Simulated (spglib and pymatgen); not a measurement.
Tm(MnAl$_{2}$)$_{4}$ in I4/mmm

Space group I4/mmm (No. 139); a = 8.744 Å, b = 8.744 Å, c = 5.144 Å, α = 90.00°, β = 90.00°, γ = 90.00°

| atom | site | symmetry | x | y | z |
|---|---|---|---|---|---|
| Tm | 2a | 4/mmm | 0.0000 | 0.0000 | 0.0000 |
| Mn | 8f | ..2/m | 0.2500 | 0.2500 | 0.2500 |
| Al | 8i | m2m. | 0.0000 | 0.3357 | 0.0000 |
| Al | 8j | m2m. | 0.0000 | 0.2235 | 0.5000 |

The cell is strained by +2 % along [010]; perpendicular directions and fractional coordinates are kept.

### Question
Which space group has the crystal after this change?

### Answer
Orthorhombic, point group mmm (order 8, from 16), Pearson symbol oI26. Sites in one of the equivalent settings:

Space group Immm (No. 71); a = 5.144 Å, b = 8.744 Å, c = 8.919 Å, α = 90.00°, β = 90.00°, γ = 90.00°

```tsv
atom	site	symmetry	x	y	z
Tm	2a	mmm	0.0000	0.0000	0.0000
Mn	8k	-1	0.2500	0.2500	0.2500
Al	4i	mm2	0.0000	0.0000	0.3357
Al	4g	m2m	0.0000	0.3357	0.0000
Al	4j	mm2	0.5000	0.0000	0.2235
Al	4h	m2m	0.5000	0.2235	0.0000
```

The structure is the DFT-relaxed one (GGA, GGA+U or r2SCAN) of Materials Project entry mp-1103516. By spglib and pymatgen, symprec 0.01 Å.
